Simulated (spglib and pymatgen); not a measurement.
# Zn$_{3}$Ag in P-6m2

Space group P-6m2 (No. 187); a = 2.847 Å, b = 2.847 Å, c = 8.558 Å, α = 90.00°, β = 90.00°, γ = 120.00°

| atom | site | symmetry | x | y | z |
|---|---|---|---|---|---|
| Zn | 1f | -6m2 | 0.6667 | 0.3333 | 0.5000 |
| Zn | 2h | 3m. | 0.3333 | 0.6667 | 0.2568 |
| Ag | 1e | -6m2 | 0.6667 | 0.3333 | 0.0000 |

Task: Generate every atomic position in the conventional cell.

Result: 4 atoms, in fractional coordinates:

```tsv
atom	x	y	z
Zn	0.6667	0.3333	0.5000
Zn	0.3333	0.6667	0.2568
Zn	0.3333	0.6667	0.7432
Ag	0.6667	0.3333	0.0000
```

Coordinates from mp-1215497 of the Materials Project (computed, not measured). Worked out with spglib and pymatgen to 0.01 Å.
